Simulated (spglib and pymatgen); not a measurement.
## TbS2 in P4/nmm

Space group P4/nmm, origin choice 1 (No. 129); a = b = 3.8664 Å, c = 7.9726 Å, α = β = γ = 90.00°

```tsv
atom	site	symmetry	x	y	z
Tb	2c	4mm	0.0000	0.5000	0.2734
S	2a	-4m2	0.0000	0.0000	0.0000
S	2c	4mm	0.5000	0.0000	0.3679
```

**Question.** Generate every atomic position in the conventional cell.

**Answer.** 6 atoms, in fractional coordinates:

| atom | x | y | z |
|---|---|---|---|
| Tb | 0.0000 | 0.5000 | 0.2734 |
| Tb | 0.5000 | 0.0000 | 0.7266 |
| S | 0.0000 | 0.0000 | 0.0000 |
| S | 0.5000 | 0.5000 | 0.0000 |
| S | 0.0000 | 0.5000 | 0.6321 |
| S | 0.5000 | 0.0000 | 0.3679 |

The structure is the DFT-relaxed one (GGA, GGA+U or r2SCAN) of Materials Project entry mp-7135. Worked out with spglib and pymatgen to 0.01 Å.
